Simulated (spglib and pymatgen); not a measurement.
```
CELL_PARAMETERS angstrom
      8.02947     0.00000     0.00000
     -4.01474     6.95372     0.00000
      0.00000     0.00000     4.43424
ATOMIC_POSITIONS crystal
  Pr 0.66667 0.33333 0.75000
  Pr 0.33333 0.66667 0.25000
  Br 0.61330 0.69985 0.75000
  Br 0.38670 0.30015 0.25000
  Br 0.91345 0.61330 0.25000
  Br 0.08655 0.38670 0.75000
  Br 0.30015 0.91345 0.75000
  Br 0.69985 0.08655 0.25000
```

Q: Give the reciprocal lattice vectors (with 2π) and the volume of the Brillouin zone.

A: rows in 1/Å:
```
0.7825  0.4518  0.0000
0.0000  0.9036  0.0000
0.0000  0.0000  1.4170
```

Zone volume 1.002 Å⁻³.

Q: Reduce the Γ-centred 6×6×8 Monkhorst–Pack mesh by symmetry and time reversal: how many points are left?

A: 40 of 288.

The structure is the DFT-relaxed one (GGA, GGA+U or r2SCAN) of Materials Project entry mp-23221. By spglib and pymatgen, symprec 0.01 Å.
